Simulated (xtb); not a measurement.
xtb input (GFN2-xTB):

```bash
xtb mol.xyz --gfn 2 --sp --chrg 1 --uhf 0
```
mol.xyz:
```
3

B     -0.00000000    -0.00000000    -0.81583074
N      0.00000000     0.00000000     0.38359459
H      0.00000000     0.00000000     1.39399155
```

End of the output:

```
         :::::::::::::::::::::::::::::::::::::::::::::::::::::
         ::                     SUMMARY                     ::
         :::::::::::::::::::::::::::::::::::::::::::::::::::::
         :: total energy              -4.036118059113 Eh    ::
         :: gradient norm              0.064428633291 Eh/a0 ::
         :: HOMO-LUMO gap              2.334779744024 eV    ::
         ::.................................................::
         :: SCC energy                -4.147616651597 Eh    ::
         :: -> isotropic ES            0.191571562141 Eh    ::
         :: -> anisotropic ES         -0.017563010430 Eh    ::
         :: -> anisotropic XC          0.007427472535 Eh    ::
         :: -> dispersion             -0.000386590929 Eh    ::
         :: repulsion energy           0.111498592484 Eh    ::
         :: add. restraining           0.000000000000 Eh    ::
         :: total charge               1.000000000000 e     ::
         :::::::::::::::::::::::::::::::::::::::::::::::::::::

           -------------------------------------------------
          |                Property Printout                |
           -------------------------------------------------

    * Orbital Energies and Occupations

         #    Occupation            Energy/Eh            Energy/eV
      -------------------------------------------------------------
         1        2.0000           -0.9624998             -26.1910
         2        2.0000           -0.8604711             -23.4146
         3        2.0000           -0.8200592             -22.3149
         4        2.0000           -0.8200592             -22.3149 (HOMO)
         5                         -0.7342576             -19.9802 (LUMO)
         6                         -0.5435776             -14.7915
         7                         -0.5435776             -14.7915
         8                         -0.2115013              -5.7552
         9                          0.6673147              18.1586
      -------------------------------------------------------------
                  HL-Gap            0.0858016 Eh            2.3348 eV
             Fermi-level           -0.7771584 Eh          -21.1476 eV

     #   Z          covCN         q      C6AA      α(0)
     1   5 B        0.841     0.616    42.156    13.660
     2   7 N        1.701    -0.041    22.654     7.036
     3   1 H        0.860     0.425     0.436     1.035

 Mol. C6AA /au·bohr⁶  :        138.074475
 Mol. C8AA /au·bohr⁸  :       4196.918645
 Mol. α(0) /au        :         21.731158

Wiberg/Mayer (AO) data.
largest (>0.10) Wiberg bond orders for each atom

 ---------------------------------------------------------------------------
Note: The following floating-point exceptions are signalling: IEEE_DENORMAL
normal termination of xtb
     #   Z sym  total        # sym  WBO       # sym  WBO       # sym  WBO
 ---------------------------------------------------------------------------
     1   5 B    2.919 --     2 N    2.865
     2   7 N    3.630 --     1 B    2.865     3 H    0.765
     3   1 H    0.819 --     2 N    0.765
 ---------------------------------------------------------------------------

Topologies differ in total number of bonds
Writing topology from bond orders to xtbtopo.mol

molecular dipole:
                 x           y           z       tot (Debye)
 q only:        0.000       0.000       0.139
   full:       -0.000      -0.000      -1.007       2.559
molecular quadrupole (traceless):
                xx          xy          yy          xz          yz          zz
 q only:       -2.196       0.000      -2.196       0.000       0.000       4.392
  q+dip:       -4.929       0.000      -4.929       0.000       0.000       9.857
   full:       -4.308       0.000      -4.308       0.000       0.000       8.615

           -------------------------------------------------
          | TOTAL ENERGY               -4.036118059113 Eh   |
          | GRADIENT NORM               0.064428633291 Eh/α |
          | HOMO-LUMO GAP               2.334779744024 eV   |
           -------------------------------------------------

------------------------------------------------------------------------
------------------------------------------------------------------------
 total:
 SCF:
```
